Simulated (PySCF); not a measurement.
Gas-phase reaction: 2 GeHCl + GeH4 → Ge2H6 + GeCl2

Computed with PySCF and rigid-rotor harmonic-oscillator thermochemistry at 1 bar. † marks an energy on the PBE0/def2-TZVP geometry and frequencies; other levels use their own. 6-31G* has spherical d functions here. All species are closed-shell singlets. B3LYP is the form with VWN-RPA correlation. Ge: all electrons, no relativistic terms. GeHCl: computed as isolated molecules; such fragments, hydroxides, amides, oligomers or adducts are transient or little studied in the gas. The harmonic model lacks anharmonicity and excited electronic states, which grow with temperature; levels with a mode under 35 cm⁻¹ are left out. Internal rotation in Ge2H6 is treated as a harmonic vibration of one conformer, which makes the entropy rough.

ΔH° and ΔS° at 298 K: B3LYP/6-31G* -176 kJ, -150 J/K; B3LYP/def2-TZVP† -178 kJ, -151 J/K; BLYP/def2-TZVP† -165 kJ, -151 J/K.

Problem. With the heat capacities included, give log10 K (1 bar) at 600, 800, 1000, 1200, 1400 K from B3LYP/6-31G*, B3LYP/def2-TZVP†, BLYP/def2-TZVP†.

Solution. 
| T (K) | B3LYP/6-31G* | B3LYP/def2-TZVP† | BLYP/def2-TZVP† |
|---|---|---|---|
| 600 | 7.7 | 7.7 | 6.6 |
| 800 | 3.9 | 4.0 | 3.1 |
| 1000 | 1.7 | 1.7 | 1.1 |
| 1200 | 0.3 | 0.3 | -0.3 |
| 1400 | -0.7 | -0.7 | -1.2 |
